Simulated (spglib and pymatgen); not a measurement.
**TmMg structure problem**

```cif
data_MgTm
_chemical_formula_sum 'Tm1 Mg1'
_space_group_name_H-M_alt 'Pm-3m'
_space_group_IT_number 221
_space_group_name_Hall '-P 4 2 3'
_cell_length_a 3.74697
_cell_length_b 3.74697
_cell_length_c 3.74697
_cell_angle_alpha 90.000
_cell_angle_beta 90.000
_cell_angle_gamma 90.000
loop_
_atom_site_label
_atom_site_type_symbol
_atom_site_symmetry_multiplicity
_atom_site_Wyckoff_symbol
_atom_site_fract_x
_atom_site_fract_y
_atom_site_fract_z
_atom_site_occupancy
Tm1 Tm 1 b 0.50000 0.50000 0.50000 1
Mg1 Mg 1 a 0.00000 0.00000 0.00000 1
```

Question: Compute the powder pattern for Mo Kα radiation (λ = 0.71073 Å).

Answer: Simulated powder pattern, Mo Kα, λ = 0.71073 Å (kinematic, ideal powder, no thermal factors, no anomalous dispersion; the 30 strongest lines at most, above 1 %, up to 2θ = 45°):

```csv
2θ (°),d (Å),I/Imax (%),hkl
10.88,3.747,61,(100)
15.42,2.650,100,(110)
18.91,2.163,22,(111)
21.87,1.873,20,(200)
24.49,1.676,32,(210)
26.87,1.530,44,(211)
31.12,1.325,14,(220)
33.06,1.249,17,(221)+(300)
34.90,1.185,19,(310)
36.67,1.130,9.6,(311)
38.36,1.082,4.7,(222)
39.99,1.039,7.2,(320)
41.57,1.001,21,(321)
44.59,0.937,2.1,(400)
```

Structure: Materials Project mp-1505, relaxed with DFT. By spglib and pymatgen, symprec 0.01 Å.
